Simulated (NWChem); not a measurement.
Molecule: C2H5ClGe; SMILES C=[C](Cl)[GeH3]

```xyz
9

C     -1.7973    -1.0021     0.0000
C     -0.5089    -0.6556     0.0000
Cl     0.7354    -1.8796     0.0000
Ge     0.1657     1.1765     0.0000
H     -2.5705    -0.2291     0.0000
H     -2.1172    -2.0485     0.0000
H     -1.0395     2.1322     0.0000
H      1.0259     1.3947    -1.2540
H      1.0259     1.3947     1.2540
```
Atoms are numbered in this order, from 1.

Computed with NWChem. Pople sets run with spherical d functions. The geometry was optimised at PBE0/def2-SVP. GIAO values for the isolated, static molecule; σ is the absolute isotropic shielding, δ = σ(reference) − σ with the isolated reference molecule computed at the same levels (13C: tetramethylsilane, 1H: tetramethylsilane).

```json
[
 {"level": "KT2/pcSseg-1", "δ C1 (ppm)": "126.7", "δ C2 (ppm)": "143.1", "σ Cl3 (ppm)": "646.4", "σ Ge4 (ppm)": "1542.3", "δ H5 (ppm)": "5.81", "δ H6 (ppm)": "5.99", "δ H7 (rotor mean) (ppm)": "4.32"},
 {"level": "LDA (Slater exchange, VWN5)/pcSseg-1", "δ C1 (ppm)": "___", "δ C2 (ppm)": "___", "σ Cl3 (ppm)": "___", "σ Ge4 (ppm)": "___", "δ H5 (ppm)": "___", "δ H6 (ppm)": "___", "δ H7 (rotor mean) (ppm)": "___"},
 {"level": "Hartree-Fock/6-31G*", "δ C1 (ppm)": "132.2", "δ C2 (ppm)": "138.1", "σ Cl3 (ppm)": "819.7", "σ Ge4 (ppm)": "1794.0", "δ H5 (ppm)": "5.94", "δ H6 (ppm)": "5.95", "δ H7 (rotor mean) (ppm)": "4.36"}
]
```

Problem. What belongs in the gaps?

Solution. 
- LDA (Slater exchange, VWN5)/pcSseg-1, δ C1 (ppm): 139.3
- LDA (Slater exchange, VWN5)/pcSseg-1, δ C2 (ppm): 160.3
- LDA (Slater exchange, VWN5)/pcSseg-1, σ Cl3 (ppm): 597.9
- LDA (Slater exchange, VWN5)/pcSseg-1, σ Ge4 (ppm): 1460.0
- LDA (Slater exchange, VWN5)/pcSseg-1, δ H5 (ppm): 6.02
- LDA (Slater exchange, VWN5)/pcSseg-1, δ H6 (ppm): 6.17
- LDA (Slater exchange, VWN5)/pcSseg-1, δ H7 (rotor mean) (ppm): 4.61
